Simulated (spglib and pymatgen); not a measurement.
```cif
data_H6Li2O4
_chemical_formula_sum 'Li2 H6 O4'
_space_group_name_H-M_alt 'P-1'
_space_group_IT_number 2
_space_group_name_Hall '-P 1'
_cell_length_a 3.25002
_cell_length_b 5.57749
_cell_length_c 5.67981
_cell_angle_alpha 96.073
_cell_angle_beta 104.528
_cell_angle_gamma 104.919
loop_
_atom_site_label
_atom_site_type_symbol
_atom_site_symmetry_multiplicity
_atom_site_Wyckoff_symbol
_atom_site_fract_x
_atom_site_fract_y
_atom_site_fract_z
_atom_site_occupancy
Li1 Li 2 i 0.99396 0.34302 0.14993 1
H1 H 2 i 0.64019 0.25172 0.47843 1
H2 H 2 i 0.35552 0.01752 0.25854 1
H3 H 2 i 0.17003 0.27102 0.76403 1
O1 O 2 i 0.49851 0.20964 0.29295 1
O2 O 2 i 0.11325 0.71720 0.21457 1
```

### Question
List the strongest reflections for neutron radiation (λ = 1.5401 Å).

### Answer
Simulated powder pattern, neutron, λ = 1.5401 Å (kinematic, ideal powder, no thermal factors, coherent scattering alone; the 30 strongest lines at most, above 1 %, up to 2θ = 90°):

```tsv
2θ (°)	d (Å)	I/Imax (%)	hkl
36.61	2.452	30	(1 -1 1)
36.93	2.431	33	(1 1 -1)
40.07	2.248	27	(012)
40.32	2.234	39	(-1 1 2)
40.61	2.219	37	(-1 2 1)
42.69	2.116	50	(1 -2 1)
42.70	2.115	50	(1 1 -2)
43.19	2.092	72	(0 -2 2)
46.79	1.939	100	(111)
49.49	1.840	56	(-1 2 2)
49.92	1.825	26	(1 2 -1)
52.52	1.740	36	(022)
62.34	1.488	56	(1 -3 2)
62.36	1.487	62	(1 2 -3)
62.69	1.480	35	(-1 2 3)
63.12	1.471	29	(-1 3 2)
67.24	1.391	26	(2 -2 1)
67.56	1.385	30	(2 1 -2)
69.51	1.351	40	(201)
69.82	1.346	40	(210)
73.82	1.282	24	(2 -3 1)
75.63	1.256	36	(014)
76.77	1.240	25	(131)
77.09	1.236	32	(041)
80.19	1.196	26	(-1 4 2)
81.43	1.181	30	(-2 1 4)
82.28	1.170	32	(-2 4 1)
83.62	1.155	35	(-2 3 3)
84.61	1.144	49	(2 1 -4)
85.06	1.139	45	(2 -4 1)
```

Coordinates from mp-625211 of the Materials Project (computed, not measured). By spglib and pymatgen, symprec 0.01 Å.
